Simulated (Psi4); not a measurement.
C$_{2}$HN$_{2}$ (SMILES N#CC#[NH+]), charge +1, singlet, geometry from GFN2-xTB; Psi4 1.11 with SCS-MP2/6-31G*.

Psi4 was given this input:
```
memory 2 GB

molecule mol {
1 1
N    -0.000000   -0.000000   -1.723776
C    -0.000000   -0.000000   -0.578677
C     0.000000    0.000000    0.788033
N     0.000000    0.000000    1.935128
H    -0.000000   -0.000000   -2.735602
}

set {
  basis 6-31g*
  reference rhf
}

energy('scs-mp2')
print_variables()
```

The log (banner, timings and long lists left out):

```
   => Loading Basis Set <=

    Name: 6-31G*
    Role: ORBITAL
    Keyword: BASIS

         ---------------------------------------------------------
                                   SCF
               by Justin Turney, Rob Parrish, Andy Simmonett
                          and Daniel G. A. Smith
                              RHF Reference
         ---------------------------------------------------------

  ==> Geometry <==

    Molecular point group: c2v
    Full point group: C_inf_v

    Geometry (in Angstrom), charge = 1, multiplicity = 1:

       Center              X                  Y                   Z               Mass
    ------------   -----------------  -----------------  -----------------  -----------------
         N            0.000000000000     0.000000000000    -1.774985923864    14.003074004430
         C            0.000000000000     0.000000000000    -0.629886923864    12.000000000000
         C            0.000000000000     0.000000000000     0.736823076136    12.000000000000
         N            0.000000000000     0.000000000000     1.883918076136    14.003074004430
         H            0.000000000000     0.000000000000    -2.786811923864     1.007825032230

  Running in c2v symmetry.

  Rotational constants: A = ************  B =      0.14929  C =      0.14929 [cm^-1]
  Rotational constants: A = ************  B =   4475.55748  C =   4475.55748 [MHz]
  Nuclear repulsion =   84.327066113218734

  Charge       = 1
  Multiplicity = 1
  Electrons    = 26
  Nalpha       = 13
  Nbeta        = 13

  ==> Algorithm <==

  SCF Algorithm Type is PK.
  DIIS enabled.
  MOM disabled.
  Fractional occupation disabled.
  Guess Type is SAD.
  Energy threshold   = 1.00e-08
  Density threshold  = 1.00e-08
  Integral threshold = 1.00e-12

  ==> Primary Basis <==

  Basis Set: 6-31G*
    Blend: 6-31G*
    Number of shells: 26
    Number of basis functions: 62
    Number of Cartesian functions: 62
    Spherical Harmonics?: false
    Max angular momentum: 2

  ==> Integral Setup <==

  Using in-core PK algorithm.
   Calculation information:
      Number of atoms:                   5
      Number of AO shells:              26
      Number of primitives:             64
      Number of atomic orbitals:        62
      Number of basis functions:        62

      Integral cutoff                 1.00e-12
      Number of threads:                 1

  Performing in-core PK
  Using 3816162 doubles for integral storage.
  We computed 57160 shell quartets total.
  Whereas there are 61776 unique shell quartets.

  ==> DiskJK: Disk-Based J/K Matrices <==

    J tasked:                  Yes
    K tasked:                  Yes
    wK tasked:                  No
    Schwarz Cutoff:          1E-12

  Minimum eigenvalue in the overlap matrix is 5.7300159253E-04.
  Reciprocal condition number of the overlap matrix is 9.2019240959E-05.
    Using symmetric orthogonalization.

  ==> Pre-Iterations <==

  SCF Guess: Superposition of Atomic Densities via on-the-fly atomic UHF (no occupation information).

   -------------------------
    Irrep   Nso     Nmo
   -------------------------
     A1        34      34
     A2         4       4
     B1        12      12
     B2        12      12
   -------------------------
    Total      62      62
   -------------------------

  ==> Iterations <==

                        Total Energy        Delta E     RMS |[F,P]|

   @RHF iter SAD:  -184.14867861101413   -1.84149e+02   0.00000e+00
   @RHF iter   1:  -184.74297702688386   -5.94298e-01   1.10121e-02 DIIS/ADIIS
   @RHF iter   2:  -184.76624218637875   -2.32652e-02   1.10772e-02 DIIS/ADIIS
   @RHF iter   3:  -184.84342458700530   -7.71824e-02   8.45974e-04 DIIS/ADIIS
   @RHF iter   4:  -184.84433907724761   -9.14490e-04   2.87917e-04 DIIS/ADIIS
   @RHF iter   5:  -184.84440336290447   -6.42857e-05   1.39553e-04 DIIS/ADIIS
   @RHF iter   6:  -184.84441843384607   -1.50709e-05   3.27299e-05 DIIS
   @RHF iter   7:  -184.84441938536796   -9.51522e-07   9.62370e-06 DIIS
   @RHF iter   8:  -184.84441945480415   -6.94362e-08   2.12970e-06 DIIS
   @RHF iter   9:  -184.84441945945471   -4.65056e-09   4.69750e-07 DIIS
   @RHF iter  10:  -184.84441945973754   -2.82824e-10   8.93874e-08 DIIS
   @RHF iter  11:  -184.84441945974970   -1.21645e-11   1.50863e-08 DIIS
   @RHF iter  12:  -184.84441945975033   -6.25278e-13   1.42394e-09 DIIS
  Energy and wave function converged.

  ==> Post-Iterations <==

    Orbital Energies [Eh]
    ---------------------

    Doubly Occupied:

[...]
       2B1    -0.739704

    Virtual:

[...]
      34A1     5.402178

    Final Occupation by Irrep:
             A1    A2    B1    B2
    DOCC [     9,    0,    2,    2 ]
    NA   [     9,    0,    2,    2 ]
    NB   [     9,    0,    2,    2 ]

  @RHF Final Energy:  -184.84441945975033

   => Energetics <=

    Nuclear Repulsion Energy =             84.3270661132187342
    One-Electron Energy =                -408.8104264791045921
    Two-Electron Energy =                 139.6389409061355309
    Total Energy =                       -184.8444194597503270

Computation Completed

Properties will be evaluated at   0.000000,   0.000000,   0.000000 [a0]

Properties computed using the SCF density matrix

 Multipole Moments:

 ------------------------------------------------------------------------------------
     Multipole            Electronic (a.u.)      Nuclear  (a.u.)        Total (a.u.)
 ------------------------------------------------------------------------------------

 L = 1.  Multiply by 2.5417464519 to convert [e a0] to [Debye]
 Dipole X            :          0.0000000            0.0000000            0.0000000
 Dipole Y            :          0.0000000            0.0000000            0.0000000
 Dipole Z            :          0.1471779           -2.6128675           -2.4656896
 Magnitude           :                                                    2.4656896

 ------------------------------------------------------------------------------------

[...]
  DIE_IF_NOT_CONVERGED          => (empty)
[...]
  FROZEN_UOCC                   => (empty)
  INTEGRAL_PACKAGE              => (empty)
  IP_POLES                      => (empty)
  LEVEL_SHIFT                   => (empty)
  LITERAL_CFOUR                 => (empty)
  LS_THC_BASIS_TOLERANCE        => (empty)
  LS_THC_DF                     => (empty)
  LS_THC_PRUNING_SCHEME         => (empty)
  LS_THC_RADIAL_POINTS          => (empty)
  LS_THC_SPHERICAL_POINTS       => (empty)
  LS_THC_S_EPSILON              => (empty)
  LS_THC_WEIGHTS_TOLERANCE      => (empty)
  MAT_NUM_COLUMN_PRINT          => (empty)
  MAX_MOGRAD_CONVERGENCE        => (empty)
  MAX_RADIAL_MOMENT             => (empty)
  MBIS_D_CONVERGENCE            => (empty)
  MBIS_MAXITER                  => (empty)
  MBIS_PRUNING_SCHEME           => (empty)
  MBIS_RADIAL_POINTS            => (empty)
  MBIS_SPHERICAL_POINTS         => (empty)
  MOGRAD_DAMPING                => (empty)
  MOLDEN_WITH_VIRTUAL           => (empty)
  MO_MAXITER                    => (empty)
  MO_READ                       => (empty)
  MO_STEP_MAX                   => (empty)
  MO_WRITE                      => (empty)
  MP2_OS_SCALE                  => (empty)
  MP2_SOS_SCALE                 => (empty)
  MP2_SOS_SCALE2                => (empty)
  MP2_SS_SCALE                  => (empty)
  MP2_TYPE                      => (empty)
  MP_TYPE                       => (empty)
  NAT_ORBS                      => (empty)
  NUM_FROZEN_DOCC               => (empty)
  NUM_FROZEN_UOCC               => (empty)
  NUM_GPUS                      => (empty)
  OCC_ORBS_PRINT                => (empty)
  OEPROP                        => (empty)
  OPT_METHOD                    => (empty)
  ORBITAL_OPTIMIZER_PACKAGE     => (empty)
  ORB_OPT                       => FALSE           !
  ORB_RESP_SOLVER               => (empty)
  ORTH_TYPE                     => (empty)
  OS_SCALE                      => (empty)
  PARENT_SYMMETRY               => (empty)
  PCG_BETA_TYPE                 => (empty)
  PCG_CONVERGENCE               => (empty)
  PCG_MAXITER                   => (empty)
  PCM                           => (empty)
  PE                            => (empty)
  PRINT                         => (empty)
  PRINT_NOONS                   => (empty)
  PROPERTIES                    => (empty)
  PROPERTIES_ORIGIN             => (empty)
  PUREAM                        => (empty)
  QC_MODULE                     => (empty)
  RAS1                          => (empty)
  RAS2                          => (empty)
  RAS3                          => (empty)
  RAS4                          => (empty)
  RELATIVISTIC                  => (empty)
  RELAXED                       => (empty)
  REMP_A                        => (empty)
  RESTRICTED_DOCC               => (empty)
  RESTRICTED_UOCC               => (empty)
  RMS_MOGRAD_CONVERGENCE        => (empty)
  R_CONVERGENCE                 => (empty)
  SCF_TYPE                      => (empty)
  SCREENING                     => (empty)
  SCS_TYPE                      => (empty)
  SOCC                          => (empty)
  SOS_TYPE                      => (empty)
  SPIN_SCALE_TYPE               => SCS             !
  SS_SCALE                      => (empty)
  SYMMETRIZE                    => (empty)
  TPDM_ABCD_TYPE                => (empty)
  WFN                           => (empty)
  WFN_TYPE                      => OMP2            !
  WRITER_FILE_LABEL             => (empty)
  ZORA_BASIS_TOLERANCE          => (empty)
  ZORA_NR_DEBUG                 => (empty)
  ZORA_PRUNING_SCHEME           => (empty)
  ZORA_RADIAL_POINTS            => (empty)
  ZORA_SPHERICAL_POINTS         => (empty)

 ==============================================================================
 ==============================================================================
 ==============================================================================

                             MP2
                    Program Written by Ugur Bozkaya,
              Additional Contributions by J. P. Misiewicz

 ==============================================================================
 ==============================================================================
 ==============================================================================

	MO spaces per irreps...

	IRREP   FC    OCC   VIR  FV
	==============================
	  A1     0     9    25    0
	  A2     0     0     4    0
	  B1     0     2    10    0
	  B2     0     2    10    0
	==============================

	Cost of iabc is      0 MB
	Cost of abcd is      8 MB
	Switching to the incore algorithm for iabc..
	Switching to the incore algorithm for abcd..

	Computing MP2 energy using SCF MOs (Canonical MP2)...
	==============================================================================
	Nuclear Repulsion Energy (a.u.)    :    84.32706611321873
	SCF Energy (a.u.)                  :  -184.84441945975033
	REF Energy (a.u.)                  :  -184.84441945975033
	Alpha-Alpha Contribution (a.u.)    :    -0.07657060843750
	Alpha-Beta Contribution (a.u.)     :    -0.42552980538837
	Beta-Beta Contribution (a.u.)      :    -0.07657060843750
	Scaled_SS Correlation Energy (a.u.):    -0.05104707229166
	Scaled_OS Correlation Energy (a.u.):    -0.51063576646604
	SCS-MP2 Total Energy (a.u.)        :  -185.40610229850805
	SOS-MP2 Total Energy (a.u.)        :  -185.35505522621636
	SCSN-MP2 Total Energy (a.u.)       :  -185.11394800145030
	SCS-MP2-VDW Total Energy (a.u.)    :  -185.46566821908496
	SOS-PI-MP2 Total Energy (a.u.)     :  -185.44016118729405
	MP2 Correlation Energy (a.u.)      :    -0.57867102226336
	MP2 Total Energy (a.u.)            :  -185.42309048201369
	==============================================================================

  Variable Map:
  ----------------------------------------------------------------------------
[...]
  Array Variable Map:
  ----------------------------------------------------------------------------
[...]
[...]
```
